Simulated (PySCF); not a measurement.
Gas-phase reaction: GeCl4 + 3 GeH4 = 4 GeHCl + 4 H2

Method: PySCF energies (xtb for GFN2) plus ideal-gas RRHO corrections (1 bar). † marks an energy on the PBE0/def2-TZVP geometry and frequencies; other levels use their own. CCSD(T) freezes the core. All species are closed-shell singlets. Ge: all electrons, no relativistic terms. GeHCl: computed as isolated molecules; such fragments, hydroxides, amides, oligomers or adducts are transient or little studied in the gas. CCSD(T) isn't extrapolated to the basis-set limit; its ΔH°(298 K) is 534.0 kJ in def2-SVP and 520.1 kJ in def2-TZVPP. The harmonic model lacks anharmonicity and excited electronic states, which grow with temperature; levels with a mode under 35 cm⁻¹ are left out.

ΔH° and ΔS° at 298 K: CCSD(T)/def2-TZVPP† 520 kJ, 578 J/K; GFN2-xTB 88 kJ, 571 J/K; HF/def2-TZVP† 476 kJ, 578 J/K.

With the heat capacities included, give log10 K (1 bar) at 500, 1000, 1200, 2000, 2500 K from CCSD(T)/def2-TZVPP†, GFN2-xTB, HF/def2-TZVP†.


```csv
T (K),CCSD(T)/def2-TZVPP†,GFN2-xTB,HF/def2-TZVP†
500,-23.9,20.8,-19.3
1000,3.7,25.9,6.0
1200,8.2,26.7,10.2
2000,17.0,28.0,18.1
2500,19.4,28.3,20.3
```
